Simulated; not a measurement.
DFT, PBE, plane waves, the program's default PAW files: Ca3(PO4)2, supercell, atoms displaced (from the phase in space group 166, mp-3487) (O16P4Ca6), 26 atoms. Basis and mesh were picked for this test and aren't claimed converged.

```yaml
cell: 13.79, 6.90, 6.90 Å; 44.5, 44.5, 44.5°
distance_to_the_nearest_atom: 1.45 to 2.40 Å
task: single point
k mesh: 2×4×4
hamiltonian.xc: pbe
kind_of_files: paw
scf.occupations.method: fermi_dirac
scf.occupations.width: 0.05 eV
scf.initial_density.chi_scale: 0.1
output.forces: true
binding of workers (--pin): off
k-point pools (--kpoint-pools): 1
memory maximum (--max-ram): 8GiB
accuracy: medium (default)
basis.precision: auto (default)
basis.xc_grid: 2 (default)
scf.eigensolver.kind: auto (default)
scf.convergence.dr2_threshold: 2.93472e-07 (default)
scf.lower_state_search: light (default)
k-points after symmetry: 20
bands_at_the_start: 114
electrons: 176
plane waves at Γ: 5733
cutoff (eV): 420
FFT grid: 64×36×48
symmetry_operations: 1
```

Settings of this run: scf.mixing.algorithm = anderson, scf.mixing.preconditioner = auto, scf.mixing.ndim = 1, scf.algorithm = auto; 4 threads.

| iteration | dr2 (eV) | Hψ |
|---|---|---|
| 1 | 3.65e1 | 12807 |
| 2 | 7.29e0 | 4636 |
| 3 | 1.97e0 | 2996 |
| 4 | 6.63e-1 | 3490 |
| 5 | 2.51e-1 | 2152 |
| 6 | 1.02e-1 | 2061 |
| 7 | 4.26e-2 | 1947 |
| 8 | 1.84e-2 | 2012 |
| 9 | 8.10e-3 | 1999 |
| 10 | 3.63e-3 | 1931 |
| 11 | 1.65e-3 | 2066 |
| 12 | 7.57e-4 | 1862 |
| 13 | 3.51e-4 | 1865 |
| 14 | 1.64e-4 | 1863 |
| 15 | 7.76e-5 | 2034 |
| 16 | 3.68e-5 | 1862 |
| 17 | 1.75e-5 | 1864 |
| 18 | 8.39e-6 | 1882 |
| 19 | 4.03e-6 | 1870 |
| 20 | 1.94e-6 | 1893 |
| 21 | 9.41e-7 | 1864 |
| 22 | 4.57e-7 | 1864 |
| 23 | 2.20e-7 | 15896 |

It converged after 23 SCF iterations.

Problem. The cycle is slow. Which setting should be changed?

Solution. One answer among several that fit: scf.mixing.ndim = not set (10 SCF iterations) or scf.mixing.ndim = 4 (10 SCF iterations) or scf.mixing.ndim = 16 (10 SCF iterations), all else kept. In that run the program took: scf.eigensolver.kind band_cg, --slots 4. The first change moves the result by: energy under 0.001 meV/atom, forces (largest component) 0.15 meV/Å. Counts are of single runs.

Keys are those of the program.
